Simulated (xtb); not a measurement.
cyanogen (C₂N₂), singlet, at a GFN2-xTB geometry; GFN0-xTB run with xtb.

Here is a job for xtb.
```
$ xtb mol.xyz --gfn 0 --acc 0.0001 --json

# file mol.xyz
4

N     -0.00000000    -0.00000000    -1.83510915
C     -0.00000000    -0.00000000    -0.68909940
C      0.00000000     0.00000000     0.68909940
N      0.00000000     0.00000000     1.83510915
```

Question: Write the output that xtb gives for this input, abridged.

Answer: 
```
   ID    Z sym.   atoms
    1    7 N      1, 4
    2    6 C      2, 3

           -------------------------------------------------
          |                Calculation Setup                |
           -------------------------------------------------

           -------------------------------------------------
          |                 G F N 0 - x T B                 |
           -------------------------------------------------

          ...................................................
          :                      SETUP                      :
          :.................................................:
          :  # basis functions                  16          :
          :  # atomic orbitals                  16          :
          :  # shells                            8          :
          :  # electrons                        18          :
          :  electronic temp.          300.0000000     K    :
          :  accuracy                    0.0001000          :
          :  -> integral cutoff          0.6500000E+02      :
          :  -> integral neglect         0.1000000E-11      :
          ...................................................

         :::::::::::::::::::::::::::::::::::::::::::::::::::::
         ::                     SUMMARY                     ::
         :::::::::::::::::::::::::::::::::::::::::::::::::::::
         :: total energy             -10.035004542491 Eh    ::
         :: gradient norm              0.015691865996 Eh/a0 ::
         :: HOMO-LUMO gap              4.744859697860 eV    ::
         ::.................................................::
         :: H0 energy                -10.175177286765 Eh    ::
         :: repulsion energy           0.222333329324 Eh    ::
         :: electrostat energy        -0.060268601626 Eh    ::
         :: -> Gsolv                   0.000000000000 Eh    ::
         ::    -> Gsasa                0.000000000000 Eh    ::
         ::    -> Gshift               0.000000000000 Eh    ::
         :: dispersion energy         -0.000709610720 Eh    ::
         :: short-range corr.         -0.021182372704 Eh    ::
         :: add. restraining           0.000000000000 Eh    ::
         :: total charge              -0.000000000000 e     ::
         :::::::::::::::::::::::::::::::::::::::::::::::::::::

           -------------------------------------------------
          |                Property Printout                |
           -------------------------------------------------

    * Orbital Energies and Occupations

         #    Occupation            Energy/Eh            Energy/eV
      -------------------------------------------------------------
         1        2.0000           -0.7298518             -19.8603
         2        2.0000           -0.7271192             -19.7859
         3        2.0000           -0.6235386             -16.9673
         4        2.0000           -0.5243098             -14.2672
         5        2.0000           -0.5194243             -14.1343
         6        2.0000           -0.5194243             -14.1343
         7        2.0000           -0.4829184             -13.1409
         8        2.0000           -0.4829184             -13.1409
         9        2.0000           -0.4780840             -13.0093 (HOMO)
        10                         -0.3037136              -8.2645 (LUMO)
        11                         -0.3037136              -8.2645
        12                         -0.1352740              -3.6810
        13                         -0.1352740              -3.6810
        14                          0.0657055               1.7879
        15                          0.8576627              23.3382
        16                          1.2814789              34.8708
      -------------------------------------------------------------
                  HL-Gap            0.1743704 Eh            4.7449 eV
             Fermi-level            0.0000000 Eh            0.0000 eV

     #   Z          covCN         q      C6AA      α(0)
     1   7 N        0.911    -0.450    31.240     8.090
     2   6 C        1.892     0.450    22.027     7.571
     3   6 C        1.892     0.450    22.027     7.571
     4   7 N        0.911    -0.450    31.240     8.090

 Mol. C6AA /au·bohr⁶  :        421.710269
 Mol. C8AA /au·bohr⁸  :      10575.127995
 Mol. α(0) /au        :         31.323009

Wiberg/Mayer (AO) data.
largest (>0.10) Wiberg bond orders for each atom

 ---------------------------------------------------------------------------
     #   Z sym  total        # sym  WBO       # sym  WBO       # sym  WBO
 ---------------------------------------------------------------------------
     1   7 N    2.947 --     2 C    2.735     4 N    0.167
     2   6 C    3.863 --     1 N    2.735     3 C    1.084
     3   6 C    3.863 --     4 N    2.735     2 C    1.084
     4   7 N    2.947 --     3 C    2.735     1 N    0.167
 ---------------------------------------------------------------------------

Topologies differ in total number of bonds
Writing topology from bond orders to xtbtopo.mol

 dipole moment from electron density (au)
     X       Y       Z
   0.0000   0.0000   0.0000  total (Debye):    0.000

           -------------------------------------------------
          | TOTAL ENERGY              -10.035004542491 Eh   |
          | GRADIENT NORM               0.015691865996 Eh/α |
          | HOMO-LUMO GAP               4.744859697860 eV   |
           -------------------------------------------------

normal termination of xtb
```
